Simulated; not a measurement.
Troubleshooting the program: a failed run on LaAlO3 (Pm-3m, 5 atoms in the cell). The aim is a self-consistent single point with DFT, PBE, plane waves, default PAW files.

Cell that was meant: a = 3.7830 Å, b = 3.7830 Å, c = 3.7830 Å, α = 90.00°, β = 90.00°, γ = 90.00°.

Part of the input:

```yaml
    - [0.000000, 3.782950, 0.000000]
    - [0.000000, 0.000000, 3.782950]
  atoms:
    - { element: La, position_ang: [1.891475, 1.891475, 1.891475] }
    - { symbol: Al, position_ang: [0.000000, 0.000000, 0.000000] }
    - { symbol: O, position_ang: [0.000000, 1.891475, 0.000000] }
    - { symbol: O, position_ang: [1.891475, 0.000000, 0.000000] }
```

Output (repeated stretches shortened):

```
Error: YAML parse error: error: line 8 column 9: unknown field `element`, expected one of symbol, position, position_ang, spin, spin_axis, wyckoff
  --> <input>:8:9
   |
 6 |     - [0.000000, 0.000000, 3.782950]
 7 |   atoms:
 8 |     - { element: La, position_ang: [1.891475, 1.891475, 1.891475] }
   |         ^ unknown field `element`, expected one of symbol, position, position_ang, spin, spin_axis, wyckoff
 9 |     - { symbol: Al, position_ang: [0.000000, 0.000000, 0.000000] }
10 |     - { symbol: O, position_ang: [0.000000, 1.891475, 0.000000] }
   |
```

Q: From the messages shown, name the fault and mend the input.

A: The program does not know the word element. To fix it, write symbol. The program stopped before any SCF iteration.

The sound input it was made from differs as follows (other fixes are possible):
```diff
-    - { element: La, position_ang: [1.891475, 1.891475, 1.891475] }
+    - { symbol: La, position_ang: [1.891475, 1.891475, 1.891475] }
```

With that input, the run converged in 6 iterations: free energy E − TS (on the zero of these files) -8498.8102 eV; pressure 4.70 GPa (DFT, PBE, plane waves, default PAW files).

On the sound input: the starting cell comes from a database of computed structures (which also holds hypothetical and non-ambient phases and stackings), without a prior relaxation at this level. With a pressure of about 5 GPa the cell is away from its equilibrium volume at this level. The program's pressure includes its estimate of the finite-basis (Pulay) stress. Without the estimate this run gives 4.01 GPa.
